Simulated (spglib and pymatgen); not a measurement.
# Nd$_{2}$CuO$_{4}$: a form to analyse

Space group C2/m (No. 12); a = 5.6355 Å, b = 5.6435 Å, c = 6.5237 Å, α = 90.00°, β = 113.06°, γ = 90.00°

```json
[
 {"atom": "Nd", "site": "4i", "symmetry": "m", "x": "0.1553", "y": "0.5000", "z": "0.2990"},
 {"atom": "Cu", "site": "2a", "symmetry": "2/m", "x": "0.0000", "y": "0.0000", "z": "0.0000"},
 {"atom": "O", "site": "4e", "symmetry": "-1", "x": "0.2500", "y": "0.2500", "z": "0.0000"},
 {"atom": "O", "site": "4h", "symmetry": "2", "x": "0.5000", "y": "0.2526", "z": "0.5000"}
]
```

Question: Treat the ions as point charges Nd +3, Cu +2, O -2: what are the Madelung potentials and the lattice sum per formula unit?

Answer: Ewald energy -198.43 eV per Nd2CuO4 (-19146 kJ/mol). Potentials: Nd (4i) -29.81 V, Cu (2a) -24.22 V, O (4e) 21.72 V, O (4h) 20.67 V (zero of potential: the cell average). This is the point-charge term alone, without repulsion, polarisation or covalency.

The structure is the DFT-relaxed one (GGA, GGA+U or r2SCAN) of Materials Project entry mp-33916. (spglib and pymatgen; tolerance 0.01 Å.)
